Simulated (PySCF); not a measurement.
Gas-phase reaction: ZrO2 + 4 ICl = ZrI4 + 2 O + 2 Cl2

Energies from PySCF, thermal terms from the rigid-rotor harmonic-oscillator model, ideal gas at 1 bar. † marks an energy on the PBE0/def2-TZVP geometry and frequencies; other levels use their own. CCSD(T) freezes the core. Open shells (unrestricted): O (multiplicity 3); the rest are closed-shell singlets. Spin-orbit splitting is ignored; it lowers the true energy and changes the entropy of O. I, Zr: scalar-relativistic def2 core potential, no spin-orbit coupling. CCSD(T) isn't extrapolated to the basis-set limit. Warning, large T1 diagnostic: ZrO2 (CCSD(T)/def2-SVP†).

PBE0/def2-TZVP gives ΔH°(298 K) = 311 kJ.

Task: What do CCSD(T)/def2-SVP†, PBE/def2-SVP, PBE0/def2-SVP† give?

Result: CCSD(T)/def2-SVP†: 193 kJ; PBE/def2-SVP: 431 kJ; PBE0/def2-SVP†: 289 kJ. For scale, ΔH°(298 K) is 311 kJ at this level, 325 kJ at ωB97M-V/def2-TZVP†, and runs from -203 to 542 kJ over the 16 levels computed († marks an energy on the PBE0/def2-TZVP geometry).
